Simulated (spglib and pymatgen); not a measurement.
# CuSeO4 in Pnma

Space group Pnma (No. 62); a = 8.8361 Å, b = 6.7086 Å, c = 4.9774 Å, α = 90.00°, β = 90.00°, γ = 90.00°

```
atom  site  symmetry       x       y       z
----  ----  --------  ------  ------  ------
Cu      4a        -1  0.0000  0.0000  0.0000
Se      4c       .m.  0.1838  0.2500  0.4528
O       4c       .m.  0.1287  0.2500  0.7662
O       8d         1  0.1288  0.0422  0.3034
O       4c       .m.  0.3757  0.2500  0.4184
```

Q: Do the factor-group analysis of the Γ-point phonons.

A: Point group mmm, 24 atoms in the primitive cell, 72 modes. Γ = 9Ag + 6B1g + 9B2g + 6B3g + 9Au + 12B1u + 9B2u + 12B3u. Acoustic: B1u + B2u + B3u. IR active: 11B1u + 8B2u + 11B3u. Raman active: 9Ag + 6B1g + 9B2g + 6B3g. Silent: 9Au. (Labels as in phonopy's character tables, standard setting.)

Coordinates from mp-554040 of the Materials Project (computed, not measured). Worked out with spglib and pymatgen to 0.01 Å.
